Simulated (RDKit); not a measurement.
Input for RDKit: UFF on H2O (SMILES O).

```python
from rdkit import Chem
from rdkit.Chem import AllChem, rdDetermineBonds

blocks = [
'''3

O    -0.50999344   -0.24998942    0.81977079
H    -0.89635129    0.48937373    0.34103602
H    -0.84043481   -0.16947427    1.73175371
''',
]
mol = None
for b in blocks:
    f = Chem.MolFromXYZBlock(b)
    rdDetermineBonds.DetermineBonds(f, charge=0)
    mol = f if mol is None else Chem.CombineMols(mol, f)
Chem.SanitizeMol(mol)
print(Chem.MolToSmiles(Chem.RemoveHs(mol)))
ff = AllChem.UFFGetMoleculeForceField(mol, vdwThresh=100.0, ignoreInterfragInteractions=False)
e = ff.CalcEnergy()
print(f'UFF energy {e:.6f} kcal/mol')
```

It printed:

```
O
UFF energy 0.628831 kcal/mol
```

The run finished.

Cost: very roughly 0.03 core-seconds.
